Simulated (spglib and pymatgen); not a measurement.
## GdVB₄: one structure

```yaml
crystal:
  lattice:
    - [6.02538, 0.00000, 0.00000]
    - [0.00000, 11.66865, 0.00000]
    - [0.00000, 0.00000, 3.47279]
  atoms:
    - { symbol: Gd, position: [0.62434, 0.34847, 0.00000] }
    - { symbol: Gd, position: [0.37566, 0.65153, 0.00000] }
    - { symbol: Gd, position: [0.12434, 0.15153, 0.00000] }
    - { symbol: Gd, position: [0.87566, 0.84847, 0.00000] }
    - { symbol: V, position: [0.62669, 0.08245, 0.00000] }
    - { symbol: V, position: [0.37331, 0.91755, 0.00000] }
    - { symbol: V, position: [0.12669, 0.41755, 0.00000] }
    - { symbol: V, position: [0.87331, 0.58245, 0.00000] }
    - { symbol: B, position: [0.78543, 0.18518, 0.50000] }
    - { symbol: B, position: [0.21457, 0.81482, 0.50000] }
    - { symbol: B, position: [0.28543, 0.31482, 0.50000] }
    - { symbol: B, position: [0.71457, 0.68518, 0.50000] }
    - { symbol: B, position: [0.86333, 0.03269, 0.50000] }
    - { symbol: B, position: [0.13667, 0.96731, 0.50000] }
    - { symbol: B, position: [0.36333, 0.46731, 0.50000] }
    - { symbol: B, position: [0.63667, 0.53269, 0.50000] }
    - { symbol: B, position: [0.88617, 0.45280, 0.50000] }
    - { symbol: B, position: [0.11383, 0.54720, 0.50000] }
    - { symbol: B, position: [0.38617, 0.04720, 0.50000] }
    - { symbol: B, position: [0.61383, 0.95280, 0.50000] }
    - { symbol: B, position: [0.97772, 0.30828, 0.50000] }
    - { symbol: B, position: [0.02228, 0.69172, 0.50000] }
    - { symbol: B, position: [0.47772, 0.19172, 0.50000] }
    - { symbol: B, position: [0.52228, 0.80828, 0.50000] }
```

Give it as an XYZ file.


```xyz
24
Lattice="6.0254 0.0000 0.0000 0.0000 11.6686 0.0000 0.0000 0.0000 3.4728" Properties=species:S:1:pos:R:3 pbc="T T T"
Gd     3.7619     4.0662     0.0000
Gd     2.2635     7.6025     0.0000
Gd     0.7492     1.7682     0.0000
Gd     5.2762     9.9005     0.0000
V      3.7760     0.9621     0.0000
V      2.2493    10.7066     0.0000
V      0.7634     4.8722     0.0000
V      5.2620     6.7964     0.0000
B      4.7325     2.1608     1.7364
B      1.2929     9.5078     1.7364
B      1.7198     3.6735     1.7364
B      4.3056     7.9951     1.7364
B      5.2019     0.3814     1.7364
B      0.8235    11.2872     1.7364
B      2.1892     5.4529     1.7364
B      3.8362     6.2158     1.7364
B      5.3395     5.2836     1.7364
B      0.6859     6.3851     1.7364
B      2.3268     0.5508     1.7364
B      3.6986    11.1179     1.7364
B      5.8911     3.5972     1.7364
B      0.1342     8.0714     1.7364
B      2.8784     2.2371     1.7364
B      3.1469     9.4315     1.7364
```

Structure: Materials Project mp-1191160, relaxed with DFT. (spglib and pymatgen; tolerance 0.01 Å.)
